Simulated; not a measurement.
# A failed many-body run on Sr2TaGaO6 (I4/m)

Aim: the lowest exciton of Sr2TaGaO6 (I4/m). The first input has a fault.

Main program and level: unnamed code; Bethe-Salpeter equation with static RPA screening on r2SCAN, plane waves, PAW; PAW set soft_1.

## (1) Starting point

It takes space group I4/m (No. 87, tetragonal). The conventional cell has a = 5.575 Å, b = 5.575 Å, c = 7.895 Å, α = 90.00°, β = 90.00°, γ = 90.00°. Nearest to Sr lie 12 O at 2.70 to 2.89 Å. Nearest to Ta lie 6 O at 1.97 to 1.98 Å. Nearest to Ga lie 6 O at 1.97 to 1.98 Å. Nearest to O lie 1 Ga at 1.97 Å and 1 Ta at 1.97 Å and 4 Sr at 2.79 Å. O has 1 Ga at 1.98 Å and 1 Ta at 1.98 Å and 4 Sr at 2.70 to 2.89 Å nearest. Farther neighbours and most contacts between anions are not listed.

Coordinates:

```cif
data_structure
_symmetry_space_group_name_H-M 'I4/m'
_symmetry_Int_Tables_number 87
_cell_length_a 5.5754
_cell_length_b 5.5754
_cell_length_c 7.8949
_cell_angle_alpha 90.000
_cell_angle_beta 90.000
_cell_angle_gamma 90.000
_cell_volume 245.41
loop_
_atom_site_label
_atom_site_type_symbol
_atom_site_symmetry_multiplicity
_atom_site_Wyckoff_symbol
_atom_site_fract_x
_atom_site_fract_y
_atom_site_fract_z
_atom_site_occupancy
Sr1 Sr 4 d 0.00000 0.50000 0.25000 1
Ta1 Ta 2 b 0.50000 0.50000 0.00000 1
Ga1 Ga 2 a 0.00000 0.00000 0.00000 1
O1 O 4 e 0.00000 0.00000 0.24990 1
O2 O 8 h 0.26710 0.23270 0.00000 1
```

The cell and positions come from the Crystallography Open Database and are kept as given unless a step says otherwise. Spin-orbit coupling is left out unless a step names it. The default PAW set here is soft_1. Its files were made with PBE.

## (2) First try

input.yaml reads:

```yaml
crystal:
  lattice:
    - [-2.787695, 2.787695, 3.94745]
    - [2.787695, -2.787695, 3.94745]
    - [2.787695, 2.787695, -3.94745]
  atoms:
    - { symbol: Sr, position: [0.75, 0.25, 0.5] }
    - { symbol: Sr, position: [0.25, 0.75, 0.5] }
    - { symbol: Ta, position: [0.5, 0.5, 0.0] }
    - { symbol: Ga, position: [0.0, 0.0, 0.0] }
    - { symbol: O, position: [0.2499, 0.2499, 0.0] }
    - { symbol: O, position: [0.7501, 0.7501, 0.0] }
    - { symbol: O, position: [0.2327, 0.2671, 0.4998] }
    - { symbol: O, position: [0.2671, 0.7673, 0.0344] }
    - { symbol: O, position: [0.7673, 0.7329, 0.5002] }
    - { symbol: O, position: [0.7329, 0.2327, 0.9656] }
kpoints:
  mp_grid: { grid: [4, 4, 4] }
hamiltonian:
  xc: r2scan
  pseudopotentials: { kind: paw, paw: { folder: soft_1 } }
scf:
  occupations: { method: fixed }
gw:
  n_empty_bands: 129
  ecut_chi: 60
  qp_bands: [v3, c3]
  qp_kpoints: band_edges
  screening: { model: contour_deformation }
  q_mesh: [1, 1, 1]
  bse: { transition_bands: [v2, c2] }
```

On the command line:

```sh
> dft run input.yaml --threads 2 --pin off --max-ram 92160MiB --backend cpu --events-out ev --progress --plain --runs-dir out
```

Numbers of over 12 decimals in the logs are rounded to 6 here.

The log of the run:

```text
Error: inconsistent input (gw.bse, gw.q_mesh): the BSE direct kernel pairs every (k, k′) transition, so its q = k − k′ transfer set is the full k-mesh — a coarser gw.q_mesh cannot host it; drop q_mesh (the screening then runs on the k-mesh) or drop the bse: block
```

The job ended after 0.05 s (2 threads of AMD EPYC 7R13 (Zen 3), shared host; peak memory 0.037 GiB).

**What went wrong?**

The run ended with an error.

The program's message: “Error: inconsistent input (gw.bse, gw.q_mesh): the BSE direct kernel pairs every (k, k′) transition, so its q = k − k′ transfer set is the full k-mesh — a coarser gw.q_mesh cannot host it; drop q_mesh …”

The fault: q mesh beside excitons. The electron-hole kernel needs every transfer of the k mesh.

## (3) A better input

Optical absorption needs the electron-hole interaction, solved here in a basis of vertical transitions on the mesh. The screening is rebuilt for this mesh, statically, with 199 empty bands and 150 eV, which need not match the G0W0 run that gave the shift.

Edit input.yaml of step 2 so:

```diff
@@ -24,8 +24,14 @@
 gw:
-  n_empty_bands: 129
-  ecut_chi: 60
-  qp_bands: [v3, c3]
-  qp_kpoints: band_edges
-  screening: { model: contour_deformation }
-  q_mesh: [1, 1, 1]
-  bse: { transition_bands: [v2, c2] }
+  n_empty_bands: 199
+  ecut_chi: 150
+  qp_bands: [v1, c1]
+  qp_kpoints: []
+  bse:
+    transition_bands: [v17, c7]
+    qp_source: scissors
+    spin: both
+    broadening: 0.15
+    e_max: 12
+    de: 0.1
+    n_excitons: 12
+    scissors: 1.426
```

On the command line:

```sh
> dft run input.yaml --threads 2 --pin off --max-ram 92160MiB --backend cuda --events-out ev --progress --plain --runs-dir out --devices 1 --max-vram 13GiB
```

The log of the run:

```text
GPUs: using 1 of 1 available (devices: 1).
[...]
device memory: the entry about to start is reckoned to put 2.5 GiB on a device that reports 66.6 GiB free (of which the cap on the GPU budget leaves the run 13.0 GiB)
GPU FFT provider: cuFFT
GPU libraries: cuBLAS 13.8.2, cuFFT 12.4.0, cuSOLVER 12.3.4
Crystal: 10 atoms, lattice volume = 122.706 Å³
Basis set: ecut = 500 eV, 3119 PW (Γ), exchange–correlation on 180×180×180 points (64 copies of the dense FFT grid, shifted against one another)
Bands: 51, of which v1, the nominal top of the filled ones, is band 41 counted from 1 (40 counted from 0)
Symmetry: 8 space group operations
[...]
k-points: 14 of 64
[...]
GPU buffer pool allocated for 91125 grid points (all kernels)
GPU transforms: local potential and band sums: pruned to the plane-wave sphere, on 45×45×45
[...]
no quasiparticle row is asked (gw.qp_kpoints: []): no self-energy is formed
--- BSE, the full Hamiltonian: transition bands 25..48 (1-based), QP source scissors Δ = 1.4260 eV, η = 0.1500 eV ---
  direct gap over the transition bands E_g = 5.9949 eV
  independent-particle ε₂ (isotropic): the first peak in photon energy that reaches 0.5 of the largest value on the photon grid stands at 7.0000 eV
  singlet: D = 7616 transitions (at most N_k N_v N_c = 64·17·7), matrices of 174.40 MB by symmetry, their asymmetry as assembled 1.22e-17
    solver: dense (7616 poles)
    ε₂ (isotropic): the first peak in photon energy that reaches 0.5 of the largest value on the photon grid stands at 5.7000 eV
    lowest excitons Ω (binding E_g − Ω): Ω1 = 5.0118 eV (0.9831 eV) Ω2 = 5.1801 eV (0.8148 eV) Ω3 = 5.1911 eV (0.8038 eV)
  triplet (exchange-off; dark — its exciton energies are the physical product): D = 7616 transitions (at most N_k N_v N_c = 64·17·7), matrices of 174.40 MB by symmetry, their asymmetry as assembled 1.22e-17
    solver: dense (7616 poles)
[...]
[key lines of the parts left out:]
SCF converged after 9 iterations
Free energy (F): -24272.170616 eV
Fermi energy:    9.653866 eV
```

Run time: 69 s. Hardware: 1 × NVIDIA H100 80GB HBM3 (shared by 6 runs) with 2 threads; peak memory 2.5 GiB; 1.7 min of CPU time.

The column dr2 measures how far the density is from self-consistency, as an energy; F and HF (Harris–Foulkes) agree once it is small.

Numbers from this step:

| Property | Result |
| --- | --- |
| RPA ε∞ on this mesh (eigenvalues) | 3.872, 3.872, 3.886 |
| lowest singlet exciton | 5.012 eV |
| binding of the lowest state below the direct gap | 0.9831 eV |
| direct gap of the transition levels | 5.995 eV |
| transitions in the window | 7616 |
| lowest triplet exciton | 4.781 eV |
| triplet binding | 1.214 eV |

The binding is 1.9 times the screened Coulomb term of one mesh cell (0.53 eV), so it is not shown settled.

The lowest singlet stands at 5.012 eV, 0.983 eV under the least direct gap on its mesh.

## (4) Results

| Property | Result |
| --- | --- |
| first try | refused after 0.05 s |
| better run | lowest singlet 5.01 eV (4×4×4 mesh, bands v17 to c7, scissors 1.426 eV, screening to 150 eV, broadening 0.15 eV) |

Without the fault the step runs. The lowest singlet lies at 5.012 eV, 0.983 eV below the direct gap of 5.995 eV; all 12 listed states are dark or nearly so. The many-body steps are scalar-relativistic: spin-orbit coupling is not in them.

[Paths, hosts, dates, memory and timing lines, banners, echoed tables and standing remarks are left out of the program output.]

[Logs are printed without paths, hosts, clocks, repeated set-up lines and the standing remarks that a program may print on its own settings, such as how far it seeks lower states.]

[Runs of the session that timed out or met a known fault of the program may be left out.]

[Cells called generated may have been cut or substituted from an entry of the Crystallography Open Database or the Materials Project.]

[Hosts, paths, dates, database ids (printed as entryN), source tags and the programs' standing remarks are cut or masked in the printed files.]
